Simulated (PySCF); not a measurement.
Gas-phase reaction: 3 HBO2 + 2 B3O3H3 ⇌ 3 B(OH)3 + 3 B2O

Computed with PySCF (xtb for GFN2) and rigid-rotor harmonic-oscillator thermochemistry at 1 bar. S°(298 K) at PBE0/def2-TZVP differs from the NASA 1993 table for B2O (+19 J/mol/K); whether the harmonic model or the table's entry is off was not settled. † marks an energy on the PBE0/def2-TZVP geometry and frequencies; other levels use their own. MP2 and CCSD(T) freeze the core. 6-31G* has spherical d functions here. All species are closed-shell singlets. B3LYP is the form with VWN-RPA correlation. MP2 isn't extrapolated to the basis-set limit; its ΔH°(298 K) is 1695.0 kJ in def2-SVP and 1598.2 kJ in def2-TZVPP. CCSD(T) isn't extrapolated to the basis-set limit; its ΔH°(298 K) is 1534.9 kJ in def2-SVP and 1447.0 kJ in def2-TZVPP. The harmonic model lacks anharmonicity and excited electronic states, which grow with temperature; levels with a mode under 35 cm⁻¹ are left out. Strong static correlation: B2O. Internal rotation in B(OH)3 is treated as a harmonic vibration of one conformer, which makes the entropy rough. Soft modes under 120 cm⁻¹ make the harmonic entropy rough for B2O.

ΔH° and ΔS° at 298 K: B3LYP/6-31G* 1723 kJ, 211 J/K; CCSD(T)/def2-SVP† 1535 kJ, 249 J/K; GFN2-xTB 2102 kJ, 184 J/K; HF/def2-TZVP† 1392 kJ, 249 J/K; MP2/def2-SVP† 1695 kJ, 249 J/K.

With the heat capacities included, give log10 K (1 bar) at 500, 600, 800, 1000, 1400 K from B3LYP/6-31G*, CCSD(T)/def2-SVP†, GFN2-xTB, HF/def2-TZVP†, MP2/def2-SVP†.


```csv
T (K),B3LYP/6-31G*,CCSD(T)/def2-SVP†,GFN2-xTB,HF/def2-TZVP†,MP2/def2-SVP†
500,-168.7,-147.1,-209.9,-132.2,-163.8
600,-138.6,-120.2,-173.2,-107.7,-134.1
800,-100.8,-86.5,-127.3,-77.2,-97.0
1000,-78.1,-66.3,-99.7,-58.8,-74.6
1400,-52.2,-43.1,-68.3,-37.8,-49.1
```
